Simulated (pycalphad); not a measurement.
All values are pycalphad results on the COST 507 light-alloy database (1999) (1 atm), not direct measurements. No gas phase is included, though pure Zn would boil below 1177 °C. The database dates from 1999; later assessments differ in places, in temperatures and in the compounds included. Kinetics are ignored, which matters at the lower temperatures.

Question: How does the equilibrium phase assembly of Zn-14.18Cr (wt.%) change on cooling from 1177 °C to 77 °C?

Answer: 
| T (°C) | phases above | phases below |
|---|---|---|
| 1170.4 | liquid | bcc + liquid |
| 489 ± 1 | bcc + liquid | bcc + CRZN13 |
Changes were sought between steps of 50 K, so a narrower field can be missed.

Database names, with the compositions (at.%) that they take in these runs: CRZN13: Zn 93 Cr 7.
